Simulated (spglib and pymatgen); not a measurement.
Total pair distribution g(r) of the ideal crystal, all pairs weighted alike, broadened by a Gaussian of σ = 0.08 Å:

| r (Å) | g(r) |
|---|---|
| 2.2 | 0.00 |
| 2.3 | 0.02 |
| 2.4 | 0.39 |
| 2.5 | 2.25 |
| 2.6 | 3.64 |
| 2.7 | 2.96 |
| 2.8 | 2.07 |
| 2.9 | 1.78 |
| 3.0 | 2.11 |
| 3.1 | 1.40 |
| 3.2 | 0.56 |
| 3.3 | 0.83 |
| 3.4 | 1.47 |
| 3.5 | 0.74 |
| 3.6 | 0.12 |
| 3.7 | 0.20 |
| 3.8 | 0.33 |
| 3.9 | 0.17 |
| 4.0 | 0.04 |
| 4.1 | 0.16 |
| 4.2 | 1.17 |
| 4.3 | 2.59 |
| 4.4 | 1.73 |
| 4.5 | 0.52 |
| 4.6 | 0.60 |
| 4.7 | 0.85 |
| 4.8 | 0.67 |
| 4.9 | 0.72 |
| 5.0 | 1.06 |
| 5.1 | 1.16 |
| 5.2 | 1.83 |
| 5.3 | 2.10 |
| 5.4 | 1.65 |
| 5.5 | 1.40 |
| 5.6 | 1.00 |
| 5.7 | 0.83 |
| 5.8 | 0.66 |
| 5.9 | 0.57 |
| 6.0 | 0.55 |

Question: Which structure gives this pair distribution?
(A) Er4Ge6Rh7, Im-3m (No. 229), a = b = c = 8.3013 Å, α = β = γ = 90.00°
(B) Er2P7Rh12, P-3 (No. 147), a = b = 9.5146 Å, c = 3.8442 Å, α = β = 90.00°, γ = 120.00°
(C) Er2(Ga3Rh)3, Cmcm (No. 63), a = 12.8924 Å, b = 7.4824 Å, c = 9.4468 Å, α = β = γ = 90.00°
(D) Yb3Ga8Rh3, Immm (No. 71), a = 4.2545 Å, b = 9.7659 Å, c = 12.5978 Å, α = β = γ = 90.00°

Answer: C, Er2(Ga3Rh)3, Cmcm (No. 63), a = 12.8924 Å, b = 7.4824 Å, c = 9.4468 Å, α = β = γ = 90.00°

Other candidates: Yb3Ga8Rh3, DFT-relaxed, Materials Project mp-1104245; Er2P7Rh12, DFT-relaxed, Materials Project mp-1225638; Er4Ge6Rh7, DFT-relaxed, Materials Project mp-1106353.

Coordinates from mp-1213067 of the Materials Project (computed, not measured). (spglib and pymatgen; tolerance 0.01 Å.)
